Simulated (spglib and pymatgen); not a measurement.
Simulated powder pattern, Cu Kα1, λ = 1.54056 Å (kinematic, ideal powder, no thermal factors, no anomalous dispersion; the 14 strongest lines at most, above 1 %, up to 2θ = 90°):

```
2θ (°)  I/Imax (%)
------  ----------
25.47          100
27.71           59
29.06           60
37.99           35
44.89           76
49.86           65
52.32           12
53.58           48
69.32           23
71.36          8.7
79.29           18
82.81           12
86.48           25
89.40           11
```

Q: Which structure gives this pattern?
A. TaS2, Cmcm (No. 63), a = 3.3394 Å, b = 5.7842 Å, c = 23.4846 Å, α = β = γ = 90.00°
B. MgAl3, I4/mmm (No. 139), a = b = 4.0909 Å, c = 8.2408 Å, α = β = γ = 90.00°
C. MgS, P6₃mc (No. 186), a = b = 4.0346 Å, c = 6.4323 Å, α = β = 90.00°, γ = 120.00°
D. MoS2, P-3m1 (No. 164), a = b = 3.1845 Å, c = 21.6705 Å, α = β = 90.00°, γ = 120.00°

A: C, MgS, P6₃mc (No. 186), a = b = 4.0346 Å, c = 6.4323 Å, α = β = 90.00°, γ = 120.00°

Other candidates: TaS2, DFT-relaxed, Materials Project mp-1217915; MgAl3, DFT-relaxed, Materials Project mp-1038916; MoS2, DFT-relaxed, Materials Project mp-1023939.

The structure is the DFT-relaxed one (GGA, GGA+U or r2SCAN) of Materials Project entry mp-1185942. Worked out with spglib and pymatgen to 0.01 Å.
